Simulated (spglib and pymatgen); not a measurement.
```yaml
crystal:
  lattice:
    - [3.38369, 0.00000, 0.00000]
    - [0.00000, 4.05723, 0.00000]
    - [0.00000, 0.00000, 8.25036]
  atoms:
    - { symbol: Ti, position: [0.00000, 0.50000, 0.92609] }
    - { symbol: Ti, position: [0.50000, 0.00000, 0.07391] }
    - { symbol: Br, position: [0.50000, 0.50000, 0.68801] }
    - { symbol: Br, position: [0.00000, 0.00000, 0.31199] }
    - { symbol: O, position: [0.00000, 0.00000, 0.93670] }
    - { symbol: O, position: [0.50000, 0.50000, 0.06330] }
```

Question: Determine the space group and list the independent atoms.

Answer: Orthorhombic, point group mmm, Pearson symbol oP6; the primitive cell holds 6 atoms. Sites, in one of the equivalent choices of origin:

Space group Pmmn, origin choice 1 (No. 59); a = 3.3837 Å, b = 4.0572 Å, c = 8.2504 Å, α = β = γ = 90.00°

```json
[
 {"atom": "Ti", "site": "2b", "symmetry": "mm2", "x": "0.5000", "y": "0.0000", "z": "0.0739"},
 {"atom": "Br", "site": "2a", "symmetry": "mm2", "x": "0.0000", "y": "0.0000", "z": "0.3120"},
 {"atom": "O", "site": "2a", "symmetry": "mm2", "x": "0.0000", "y": "0.0000", "z": "0.9367"}
]
```

Structure: Materials Project mp-23002, relaxed with DFT. Analysis: spglib and pymatgen, 0.01 Å.
